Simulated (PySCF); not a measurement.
Chain-length series, n-germane fluoro/fluoro (end groups after the name). All species are isolated molecules in the gas phase. One relaxed conformer stands for each flexible species; it need not be the lowest. Strings in code marks are SMILES.

Computed with PBE-D3(BJ)/def2-TZVP // PBE-D3(BJ)/def2-SVP run with PySCF. 

```json
[
 {"n": "2", "species": "`[F][GeH2][GeH2][F]` (F–Ge–Ge–F torsion 177°)", "HOMO–LUMO gap (eV)": "5.07"},
 {"n": "3", "species": "`[F][GeH2][GeH2][GeH2][F]` (F–Ge–Ge–Ge torsion 178°, Ge–Ge–Ge–F torsion 178°)", "HOMO–LUMO gap (eV)": "4.87"},
 {"n": "4", "species": "`[F][GeH2][GeH2][GeH2][GeH2][F]`", "HOMO–LUMO gap (eV)": "4.68"},
 {"n": "5", "species": "`[GeH2]([F])[GeH2][GeH2][GeH2][GeH2][F]`", "HOMO–LUMO gap (eV)": "4.38"},
 {"n": "6", "species": "`[F][GeH2][GeH2][GeH2][GeH2][GeH2][GeH2][F]`", "HOMO–LUMO gap (eV)": "4.19"},
 {"n": "7", "species": "`[F][GeH2][GeH2][GeH2][GeH2][GeH2][GeH2][GeH2][F]`", "HOMO–LUMO gap (eV)": "4.05"},
 {"n": "8", "species": "`[F][GeH2][GeH2][GeH2][GeH2][GeH2][GeH2][GeH2][GeH2][F]`", "HOMO–LUMO gap (eV)": "3.93"},
 {"n": "9", "species": "`[F][GeH2][GeH2][GeH2][GeH2][GeH2][GeH2][GeH2][GeH2][GeH2][F]`", "HOMO–LUMO gap (eV)": "3.84"}
]
```

Problem. Fit the HOMO–LUMO gap to a + b/n by least squares and give the limit of the infinite chain.

Solution. a = 3.63 eV and b = 3.25 eV, with a largest residual of 0.23 eV. The limit a is a rough one, since such series level off at large n.
